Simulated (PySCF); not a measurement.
CH₅AlAsFO, SMILES [AsH2][Al]([O]C)[F].

The structure is a stationary point at B3LYP-D3(BJ)/def2-SVP. The structure was generated by enumeration; whether it is a known compound was not checked. Other conformers were not sampled.

Two levels are set side by side: TDA-PBE/def2-SVPD (PySCF) and TDA-B3LYP/def2-SVPD (PySCF). Vertical, same geometry. The lowest singlet is HOMO→LUMO 63 %, HOMO−1→LUMO 25 % with PBE and HOMO→LUMO 76 %, HOMO→LUMO+1 22 % with the other functional; states are paired by order. Differences are taken from unrounded values.

| quantity | TDA-PBE |
|---|---|
| lowest singlet excitation (eV) | 5.31 |
| lowest triplet excitation (TDA) (eV) | 4.65 |
| first bright state (f over 0.05) (eV) | 5.97 |
| its oscillator strength | 0.17 |

These are the TDA-PBE values. What does TDA-B3LYP give? (Estimate from the structure and the level; the computed values follow.)


```tsv
quantity	TDA-B3LYP	TDA-PBE minus TDA-B3LYP
lowest singlet excitation (eV)	5.67	-0.35
lowest triplet excitation (TDA) (eV)	4.91	-0.26
first bright state (f over 0.05) (eV)	5.67	0.30
its oscillator strength	0.12	0.06
```

A lower first singlet is the usual sign of a functional without exact exchange. Differences between two approximate levels are no errors against the true value.

Rough cost on one machine, each run with all the roots and properties that it gave: TDA-B3LYP against TDA-PBE about 2 times.
